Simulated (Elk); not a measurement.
# LaCr: which magnetic order is lowest, part 2 of 2

Does LaCr prefer parallel or opposed moments, or none?

Elk 11.2.3 (patched build); LDA (Perdew-Wang); all-electron APW+lo, Dirac cores, scalar-relativistic bands.

So far. Step 2 (Run 1 (ferro +)): After 23 cycles the largest moment stands at 2.70 μB.

### Step 3. Start 2: antiferro q=(0,0,1/2) +-

An opposed order shows whether the pairs that it reverses prefer unlike signs.

The cell is doubled to 4 atoms to hold this order. Its mesh is chosen so that both cells sample the same points.

File elk.in:

```
tasks
  0

xctype
  3

rgkmax
  5.5

nempty
  20

swidth
  0.003

reducebf
  0.5

epsengy
  1e-05

maxscl
  100

lmaxi
  3

spinpol
  .true.

sppath
  './'

avec
  6.69999751869 0.00000000000 0.00000000000
  0.00000000000 6.69999751869 0.00000000000
  0.00000000000 0.00000000000 13.39999503739

atoms
  2
  'La.in'
  2
  0.5000000000 0.5000000000 0.2500000000   0.000000 0.000000 0.000000
  0.5000000000 0.5000000000 0.7500000000   0.000000 0.000000 0.000000
  'Cr.in'
  2
  0.0000000000 0.0000000000 0.0000000000   0.000000 0.000000 -0.187500
  0.0000000000 0.0000000000 0.5000000000   0.000000 0.000000 0.187500

ngridk
  4 4 2
```

Run with:

```
$ OMP_NUM_THREADS=2 elk
```

Numbers of over 12 decimals in the logs are rounded to 6 here.

The log of the run:

```text
Warning(gndstate): core states of species 1 leak from the muffin-tin :   0.2225765858E-03

--- INFO.OUT ---
┌─────────────────────────┐
│ Elk code version 11.2.3 │
└─────────────────────────┘

All units are atomic (Hartree, Bohr, etc.)

┌─────────────────────────────────────────────────┐
│ Ground-state run starting from atomic densities │
└─────────────────────────────────────────────────┘

Lattice vectors :
   6.699997519       0.000000000       0.000000000
   0.000000000       6.699997519       0.000000000
   0.000000000       0.000000000       13.39999504

Species : 1 (La)
 parameters loaded from : La.in
 name : lanthanum
 nuclear charge    :   -57.00000000
 electronic charge :    57.00000000
 atomic mass :    253209.2366
 muffin-tin radius :    2.800000000
 number of radial points in muffin-tin :    697
 inner part over the whole radius :   0.9810298256E-02
 number on inner part of muffin-tin    :    498
 approximate nuclear radius :   0.9226798129E-04
 number of mesh points to nuclear radius :    253
 atomic positions (lattice), magnetic fields (Cartesian) :
  1 :   0.00000000  0.00000000  0.00000000    0.00000000  0.00000000  0.00000000
  2 :   0.00000000  0.00000000  0.50000000    0.00000000  0.00000000  0.00000000

Species : 2 (Cr)
 parameters loaded from : Cr.in
 name : chromium
 nuclear charge    :   -24.00000000
 electronic charge :    24.00000000
 atomic mass :    94783.09202
 muffin-tin radius :    2.400000000
 number of radial points in muffin-tin :    497
 inner part over the whole radius :   0.9857795597E-02
 number on inner part of muffin-tin    :    350
 approximate nuclear radius :   0.6987106690E-04
 number of mesh points to nuclear radius :    165
 atomic positions (lattice), magnetic fields (Cartesian) :
  1 :   0.50000000  0.50000000 -0.25000000    0.00000000  0.00000000 -0.18750000
  2 :   0.50000000  0.50000000  0.25000000    0.00000000  0.00000000  0.18750000

Total number of atoms per unit cell :    4
Total muffin-tin volume :    299.7163167
 ratio of muffin-tin to unit cell volume :   0.4982605070

Spin treatment :
 spin-polarised
 global magnetic field (Cartesian) :    0.000000000       0.000000000       0.000000000
 collinear magnetisation in z-direction

Number of Bravais lattice symmetries :   16
Number of crystal symmetries         :   32
Crystal has inversion symmetry
Real symmetric eigensolver will be used

k-point grid :      4     4     2
k-point offset :    0.000000000       0.000000000       0.000000000
k-point set is reduced with full crystal symmetry group
Total number of k-points :       12

Muffin-tin radius times maximum |G+k| :    5.500000000
 using average radius
Maximum |G+k| for APW functions       :    2.115384615
Maximum (1/2)|G+k|²                   :    2.237426036
Maximum |G| for potential and density :    12.00000000
Constant for pseudocharge density :    8
 order of it for each species :   15  15
 order of it for pair densities of each species (exact exchange by exxq0 0: 15) :    5   4
Radial integration step length :    1

G-vector grid sizes :     27    27    54
Number of G-vectors :    17511

Maximum angular momentum used for
 APW functions            :    8
 outer part of muffin-tin :    6
 inner part of muffin-tin :    3

Number of empty states         :     80
Total number of valence states :    212
Total number of core states    :    112

Third-order local-orbitals added for an l without core states : T
Total number of local-orbitals :     72

Exchange-correlation functional :      3     0     0
 Perdew-Wang/Ceperley-Alder, Phys. Rev. B 45, 13244 (1992)
 gradient requirement :    0
 local density approximation (LDA)

Smearing type :    3
 Fermi-Dirac
Smearing width :   0.3000000000E-02
Effective electronic temperature (K) :    947.3250744

Mixing type :    3
 Broyden mixing, J. Phys. A: Math. Gen. 17, L317 (1984)

Kohn-Sham potential initialised from atomic data

┌──────────────────────────────┐
│ Self-consistent loop started │
└──────────────────────────────┘

┌─────────────────┐
│ Loop number : 1 │
└─────────────────┘

Energies :
 Fermi                       :     0.254824
 sum of occupied eigenvalues :     -11704.707842170
 electron kinetic            :      20271.662450947
 core electron kinetic       :      19977.520082193
 Coulomb                     :     -38863.763241242
 Coulomb potential           :     -31337.017479182
 nuclear-nuclear             :     -1947.2782840020
 electron-nuclear            :     -42545.241177581
 Hartree                     :      5628.7562203406
 Madelung                    :     -23195.254501651
 xc potential                :     -639.24970144563
 xc effective B-field        :    -0.62522773916952E-01
 external B-field            :      0.000000
 exchange                    :     -471.82191756644
 correlation                 :     -14.991463434983
 electron entropic           :    -0.60730745544336E-02
 total energy                :     -19078.920244372
 (external B-field energy excluded from total)

Density of states at Fermi energy :    216.1848438
 (states/Hartree/unit cell)

Estimated indirect band gap :   0.3853147864E-03
 from k-point 5 to k-point 10
Estimated direct band gap   :   0.7599309525E-02
 at k-point 10

Charges :
 core                        :    112.0000000
 valence                     :    50.00000000
 interstitial                :    9.010611559
 muffin-tins (core leakage)
  species : 1 (La)
   atom 1                    :    55.69497864     (  0.2331775180E-03)
   atom 2                    :    55.69497864     (  0.2331775180E-03)
  species : 2 (Cr)
   atom 1                    :    20.79971558     ( -0.3576938719E-05)
   atom 2                    :    20.79971558     ( -0.3576938719E-05)
 total in muffin-tins        :    152.9893884
 total calculated charge     :    161.9995171
 total charge                :    162.0000000
 error                       :   0.4828806862E-03

Moments :
 interstitial                :   0.2001232732E-15
 muffin-tins
  species : 1 (La)
   atom 1                    :    0.000000000
   atom 2                    :    0.000000000
  species : 2 (Cr)
   atom 1                    :    1.259485764
   atom 2                    :   -1.259485764
 total in muffin-tins        :    0.000000000
 total moment                :   0.2001232732E-15

[... earlier loops left out ...]

┌──────────────────┐
│ Loop number : 22 │
└──────────────────┘

Energies :
 Fermi                       :     0.313832
 sum of occupied eigenvalues :     -11695.955792543
 electron kinetic            :      20290.380883004
 core electron kinetic       :      19978.197211380
 Coulomb                     :     -38881.304681980
 Coulomb potential           :     -31337.857220481
 nuclear-nuclear             :     -1947.2782840020
 electron-nuclear            :     -42579.887615272
 Hartree                     :      5645.8612172939
 Madelung                    :     -23212.376071740
 xc potential                :     -648.15194480967
 xc effective B-field        :    -0.327510
 external B-field            :      0.000000
 exchange                    :     -474.01314196313
 correlation                 :     -15.039204440679
 electron entropic           :    -0.34350926967174E-02
 total energy                :     -19079.979580473
 (external B-field energy excluded from total)

Density of states at Fermi energy :    111.8516279
 (states/Hartree/unit cell)

Estimated indirect band gap :   0.7555249445E-03
 from k-point 3 to k-point 1
Estimated direct band gap   :   0.2584738823E-02
 at k-point 3

Charges :
 core                        :    112.0000000
 valence                     :    50.00000000
 interstitial                :    7.247720472
 muffin-tins (core leakage)
  species : 1 (La)
   atom 1                    :    54.79861248     (  0.2225765858E-03)
   atom 2                    :    54.79861248     (  0.2225765858E-03)
  species : 2 (Cr)
   atom 1                    :    22.57752728     ( -0.3576939600E-05)
   atom 2                    :    22.57752728     ( -0.3576939600E-05)
 total in muffin-tins        :    154.7522795
 total calculated charge     :    161.9995863
 total charge                :    162.0000000
 error                       :   0.4137100354E-03

Moments :
 interstitial                :   0.3670028893E-15
 muffin-tins
  species : 1 (La)
   atom 1                    :    0.000000000
   atom 2                    :    0.000000000
  species : 2 (Cr)
   atom 1                    :    3.070877747
   atom 2                    :   -3.070877747
 total in muffin-tins        :    0.000000000
 total moment                :   0.3670028893E-15

┌──────────────────────────────┐
│ Self-consistent loop stopped │
└──────────────────────────────┘

Warning : core states of species 1 leak from the muffin-tin :   0.2225765858E-03

Wrote STATE.OUT
```

The job ended after 8.9 min (2 threads of Intel Xeon Platinum 8375C at 2.90GHz (Ice Lake), shared host; peak memory 0.19 GiB; 18 min of CPU time).

Spin moment in the muffin-tin sphere by atom:

```csv
atom,spin moment in the muffin-tin sphere (μB)
La1,0.00
La2,0.00
Cr3,3.07
Cr4,-3.07
```

Numbers from this step:

- density of states at the Fermi level: 4.110 states/eV/cell
- moment between the spheres: 0 μB
- magnetization: 0 μB
- final state: antiferromagnetic

It lies 45.6 meV a seeded atom under the first start, and its largest moment is 3.07 μB against 2.70 μB.

### Step 4. Order 3, typed as antiferro q=(1/2,1/2,1/2) +-

Reversing part of the moments tests the sign of the couplings between them.

The cell is doubled to 4 atoms to hold this order. Its mesh is chosen so that both cells sample the same points.

File elk.in:

```
tasks
  0

xctype
  3

rgkmax
  5.5

nempty
  20

swidth
  0.003

reducebf
  0.5

epsengy
  1e-05

maxscl
  100

lmaxi
  3

spinpol
  .true.

sppath
  './'

avec
  13.39999503739 0.00000000000 0.00000000000
  6.69999751869 6.69999751869 0.00000000000
  6.69999751869 0.00000000000 6.69999751869

atoms
  2
  'La.in'
  2
  0.7500000000 0.5000000000 0.5000000000   0.000000 0.000000 0.000000
  0.2500000000 0.5000000000 0.5000000000   0.000000 0.000000 0.000000
  'Cr.in'
  2
  0.0000000000 0.0000000000 0.0000000000   0.000000 0.000000 -0.187500
  0.5000000000 0.0000000000 0.0000000000   0.000000 0.000000 0.187500

ngridk
  2 4 4
```

Run with:

```
$ OMP_NUM_THREADS=2 elk
```

The log of the run:

```text
Warning(gndstate): core states of species 1 leak from the muffin-tin :   0.2227088508E-03

--- INFO.OUT ---
┌─────────────────────────┐
│ Elk code version 11.2.3 │
└─────────────────────────┘

All units are atomic (Hartree, Bohr, etc.)

┌─────────────────────────────────────────────────┐
│ Ground-state run starting from atomic densities │
└─────────────────────────────────────────────────┘

Lattice vectors :
   13.39999504       0.000000000       0.000000000
   6.699997519       6.699997519       0.000000000
[...]
error                       :   0.1231055005E-02

Moments :
 interstitial                :  -0.6613101450E-17
 muffin-tins
  species : 1 (La)
   atom 1                    :  -0.2319928977E-21
   atom 2                    :   0.2319928977E-21
  species : 2 (Cr)
   atom 1                    :    3.084885668
   atom 2                    :   -3.084885668
 total in muffin-tins        :    0.000000000
 total moment                :  -0.6613101450E-17

┌──────────────────────────────┐
│ Self-consistent loop stopped │
└──────────────────────────────┘

Warning : core states of species 1 leak from the muffin-tin :   0.2227088508E-03

Wrote STATE.OUT

[key lines of the parts left out:]
total energy                :     -19079.986002727
```

Wall time 3.7 min (2 threads); peak memory 0.19 GiB.

Spin moment in the muffin-tin sphere by atom:

```csv
atom,spin moment in the muffin-tin sphere (μB)
La1,0.00
La2,0.00
Cr3,3.08
Cr4,-3.08
```

This step gave:

- density of states at the Fermi level: 2.898 states/eV/cell
- moment between the spheres: 0 μB
- magnetization: 0 μB
- final state: antiferromagnetic

It lies 133 meV a seeded atom under the first start, and its largest moment is 3.08 μB against 2.70 μB.

### Step 5. Order 4, typed as antiferro q=(0,1/2,1/2) +-

Another pattern of signs weighs the neighbour shells otherwise.

The cell is doubled to 4 atoms to hold this order. Its mesh is chosen so that both cells sample the same points.

File elk.in:

```
tasks
  0

xctype
  3

rgkmax
  5.5

nempty
  20

swidth
  0.003

reducebf
  0.5

epsengy
  1e-05

maxscl
  100

lmaxi
  3

spinpol
  .true.

sppath
  './'

avec
  6.69999751869 0.00000000000 0.00000000000
  0.00000000000 13.39999503739 0.00000000000
  0.00000000000 6.69999751869 6.69999751869

atoms
  2
  'La.in'
  2
  0.5000000000 0.0000000000 0.5000000000   0.000000 0.000000 0.000000
  0.5000000000 0.5000000000 0.5000000000   0.000000 0.000000 0.000000
  'Cr.in'
  2
  0.0000000000 0.0000000000 0.0000000000   0.000000 0.000000 -0.187500
  0.0000000000 0.5000000000 0.0000000000   0.000000 0.000000 0.187500

ngridk
  4 2 4
```

Run with:

```
$ OMP_NUM_THREADS=2 elk
```

The log of the run:

```text
Warning(gndstate): core states of species 1 leak from the muffin-tin :   0.2227468061E-03

--- INFO.OUT ---
┌─────────────────────────┐
│ Elk code version 11.2.3 │
└─────────────────────────┘

All units are atomic (Hartree, Bohr, etc.)

┌─────────────────────────────────────────────────┐
│ Ground-state run starting from atomic densities │
└─────────────────────────────────────────────────┘

Lattice vectors :
   6.699997519       0.000000000       0.000000000
   0.000000000       13.39999504       0.000000000
[...]
error                       :   0.3004332433E-03

Moments :
 interstitial                :   0.1041096801E-15
 muffin-tins
  species : 1 (La)
   atom 1                    :  -0.5708664003E-20
   atom 2                    :   0.5708664003E-20
  species : 2 (Cr)
   atom 1                    :    3.006728348
   atom 2                    :   -3.006728348
 total in muffin-tins        :    0.000000000
 total moment                :   0.1041096801E-15

┌──────────────────────────────┐
│ Self-consistent loop stopped │
└──────────────────────────────┘

Warning : core states of species 1 leak from the muffin-tin :   0.2227468061E-03

Wrote STATE.OUT

[key lines of the parts left out:]
total energy                :     -19079.982528309
```

Elapsed: 8.9 min, on 2 threads; peak memory 0.19 GiB; 17 min of CPU time.

Numbers from this step:

```
density of states at the Fermi level : 4.791 states/eV/cell
moment between the spheres           : 0 μB
magnetization                        : 0 μB
final state                          : antiferromagnetic
largest moment                       : 3.007 μB
```

It lies 85.7 meV a seeded atom under the first start, and its largest moment is 3.01 μB against 2.70 μB.

### Step 6. Run 5 (no spin polarisation)

This run holds no moments, which gives a state to set the others against.

File elk.in:

```
tasks
  0

xctype
  3

rgkmax
  5.5

nempty
  20

swidth
  0.003

epsengy
  1e-05

maxscl
  100

lmaxi
  3

sppath
  './'

avec
  6.69999751869 0.00000000000 0.00000000000
  0.00000000000 6.69999751869 0.00000000000
  0.00000000000 0.00000000000 6.69999751869

atoms
  2
  'La.in'
  1
  0.5000000000 0.5000000000 0.5000000000   0.000000 0.000000 0.000000
  'Cr.in'
  1
  0.0000000000 0.0000000000 0.0000000000   0.000000 0.000000 0.000000

ngridk
  4 4 4
```

Run with:

```
$ OMP_NUM_THREADS=2 elk
```

The log of the run:

```text
Warning(gndstate): core states of species 1 leak from the muffin-tin :   0.2221170438E-03

--- INFO.OUT ---
┌─────────────────────────┐
│ Elk code version 11.2.3 │
└─────────────────────────┘

All units are atomic (Hartree, Bohr, etc.)

┌─────────────────────────────────────────────────┐
│ Ground-state run starting from atomic densities │
└─────────────────────────────────────────────────┘

Lattice vectors :
   6.699997519       0.000000000       0.000000000
   0.000000000       6.699997519       0.000000000
[...]
interstitial                :    3.621544777
 muffin-tins (core leakage)
  species : 1 (La)
   atom 1                    :    54.79783349     (  0.2221170438E-03)
  species : 2 (Cr)
   atom 1                    :    22.58062174     ( -0.3576939569E-05)
 total in muffin-tins        :    77.37845522
 total calculated charge     :    80.99974551
 total charge                :    81.00000000
 error                       :   0.2544913703E-03

┌──────────────────────────────┐
│ Self-consistent loop stopped │
└──────────────────────────────┘

Warning : core states of species 1 leak from the muffin-tin :   0.2221170438E-03

Wrote STATE.OUT

[key lines of the parts left out:]
total energy                :     -9539.9730990790
```

It took 5.5 s on 2 threads; peak memory 0.06 GiB.

Read from the output:

- density of states at the Fermi level: 7.631 states/eV/cell
- final state: non-magnetic (no spin polarisation)

It lies 409 meV a seeded atom over the first start.

### Step 7. Energies of the orders

These are free energies at a smearing of 0.0816 eV, so its entropy term is in the differences. They are divided by the number of seeded atoms, so that cells of unlike size compare. Wavevectors q in the names are fractions of the reciprocal vectors of the first run's cell.

Orders:

```csv
start,final state,typed order kept,energy over the lowest (meV a seeded atom),largest sphere moment (μB),net moment (μB a primitive cell),DOS at the Fermi level (states/eV a primitive cell),mesh matched,CPU time (s)
ferro +,ferromagnetic,yes,132.9,2.702,2.941,3.969,yes,146.2
"antiferro q=(0,0,1/2) +-",antiferromagnetic,yes,87.38,3.071,0,2.055,yes,1060
"antiferro q=(1/2,1/2,1/2) +-",antiferromagnetic,yes,0,3.085,0,1.449,yes,420.2
"antiferro q=(0,1/2,1/2) +-",antiferromagnetic,yes,47.27,3.007,0,2.396,yes,996.3
no spin polarisation,non-magnetic,-,541.6,0,0,7.631,yes,8.32
```

### Step 8. Results

```
lowest state found                 : antiferromagnetic (typed antiferro q=(1/2,1/2,1/2) +-)
largest site moment                : 3.08 μB
next state                         : antiferromagnetic, 47.3 meV a seeded atom higher
energy gained by spin polarisation : 542 meV a seeded atom
```

The lowest state found is antiferromagnetic, reached from the start antiferro q=(1/2,1/2,1/2) +-, with moments up to 3.08 μB. The next state costs 47 meV a seeded atom. Forming the largest moments gains far more than ordering them, so they should outlast the ordering temperature. This is the lowest of 5 finished starts, no proof of the ground state.

[Logs and program files are shortened in this print: banners, set-up blocks, solver, clock and traceback lines can be left out without a mark of their own.]

[Logs are printed without paths, hosts, clocks, repeated set-up lines and the standing remarks that a program may print on its own settings, such as how far it seeks lower states.]

[Hosts, paths, dates, database ids (printed as entryN), source tags and the programs' standing remarks are cut or masked in the printed files.]

[Where a cell is said to come from a database of computed structures, the database is the Materials Project.]
